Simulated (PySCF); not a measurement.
Gas-phase reaction: 2 Cl + 3 InH → 2 InCl + InH3

Energies from PySCF, thermal terms from the rigid-rotor harmonic-oscillator model, ideal gas at 1 bar. † marks an energy on the PBE0/def2-TZVP geometry and frequencies. MP2 and CCSD(T) freeze the core. Open shells (unrestricted): Cl (multiplicity 2); the rest are closed-shell singlets. Spin-orbit splitting is ignored; it lowers the true energy and changes the entropy of Cl. In: scalar-relativistic def2 core potential, no spin-orbit coupling. InH, InH3: computed as isolated molecules; such fragments, hydroxides, amides, oligomers or adducts are transient or little studied in the gas. MP2 isn't extrapolated to the basis-set limit. CCSD(T) isn't extrapolated to the basis-set limit.

MP2/def2-SVP† gives ΔH°(298 K) = -781 kJ.

**Question.** What do CCSD(T)/def2-TZVPP†, MP2/def2-TZVPP†, PBE0/def2-SVP† give?

**Answer.** CCSD(T)/def2-TZVPP†: -786 kJ; MP2/def2-TZVPP†: -836 kJ; PBE0/def2-SVP†: -803 kJ. For scale, ΔH°(298 K) is -781 kJ at this level, -821 kJ at ωB97M-V/def2-TZVP†, and runs from -930 to -648 kJ over the 18 levels computed.
